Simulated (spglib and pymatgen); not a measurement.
An unreduced description of a crystal follows.

```
SbTePd
1.0
   -1.18854     0.16537    -6.49667
   -5.00730    -5.19632    -5.93452
   -9.07719    -1.50532     1.62232
Pd Sb Te
4 4 4
Direct
  0.98224   0.11510   0.09106
  0.96492   0.62376   0.59106
  0.98224   0.10644   0.59972
  0.98224   0.61510   0.09972
  0.60441   0.11510   0.46889
  0.60441   0.86210   0.22189
  0.60441   0.61510   0.72189
  0.09841   0.86810   0.96889
  0.85303   0.36502   0.22043
  0.35287   0.11510   0.72043
  0.35287   0.61510   0.47035
  0.35287   0.36518   0.97035
```

### Question
What is the symmetry of this crystal? Give space group, standard cell and sites.

### Answer
Cubic, point group 23, Pearson symbol cP12; the primitive cell holds 12 atoms. Sites, in one of the equivalent choices of origin:

Space group P2₁3 (No. 198); a = b = c = 6.607 Å, α = β = γ = 90.00°

```
atom  site  symmetry       x       y       z
----  ----  --------  ------  ------  ------
Sb      4a       .3.  0.6265  0.6265  0.6265
Te      4a       .3.  0.3750  0.3750  0.3750
Pd      4a       .3.  0.0043  0.0043  0.0043
```

The structure is the DFT-relaxed one (GGA, GGA+U or r2SCAN) of Materials Project entry mp-10850. By spglib and pymatgen, symprec 0.01 Å.
